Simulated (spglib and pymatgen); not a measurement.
**K$_{2}$TeH$_{6}$SeO$_{10}$: one structure**

Space group Cc (No. 9); a = 11.716 Å, b = 6.526 Å, c = 13.997 Å, α = γ = 90.00°, β = 106.50°

| atom | site | symmetry | x | y | z |
|---|---|---|---|---|---|
| K | 4a | 1 | 0.4383 | 0.1950 | 0.1166 |
| K | 4a | 1 | 0.2372 | 0.2870 | 0.4020 |
| Te | 4a | 1 | 0.3367 | 0.7487 | 0.2620 |
| H | 4a | 1 | 0.1946 | 0.5097 | 0.1563 |
| H | 4a | 1 | 0.4239 | 0.6996 | 0.1239 |
| H | 4a | 1 | 0.4941 | 0.4791 | 0.3282 |
| H | 4a | 1 | 0.1827 | 0.0194 | 0.1928 |
| H | 4a | 1 | 0.2483 | 0.2056 | 0.9010 |
| H | 4a | 1 | 0.4800 | 0.0147 | 0.8705 |
| Se | 4a | 1 | 0.0873 | 0.2172 | 0.0124 |
| O | 4a | 1 | 0.1849 | 0.6061 | 0.2103 |
| O | 4a | 1 | 0.3521 | 0.2213 | 0.6265 |
| O | 4a | 1 | 0.4191 | 0.4856 | 0.2717 |
| O | 4a | 1 | 0.2576 | 0.0153 | 0.2494 |
| O | 4a | 1 | 0.3213 | 0.7197 | 0.3974 |
| O | 4a | 1 | 0.4885 | 0.1114 | 0.8162 |
| O | 4a | 1 | 0.4700 | 0.1319 | 0.4643 |
| O | 4a | 1 | 0.0515 | 0.0656 | 0.0970 |
| O | 4a | 1 | 0.1218 | 0.0779 | 0.9224 |
| O | 4a | 1 | 0.2066 | 0.3598 | 0.0653 |

Primitive lattice vectors (Å):
```
 5.8581  -3.2629   0.0000
 5.8581   3.2629   0.0000
-3.9749   0.0000  13.4211
```

### Question
Compute the reciprocal basis b1, b2, b3 (a_i·b_j = 2π δ_ij).

### Answer
rows in 1/Å:
```
 0.5363  -0.9628   0.1588
 0.5363   0.9628   0.1588
 0.0000   0.0000   0.4682
```

Zone volume 0.4835 Å⁻³.

### Question
Reduce the Γ-centred 6×6×4 Monkhorst–Pack mesh by symmetry and time reversal: how many points are left?

### Answer
47 of 144.

Structure: Materials Project mp-863010, relaxed with DFT. By spglib and pymatgen, symprec 0.01 Å.
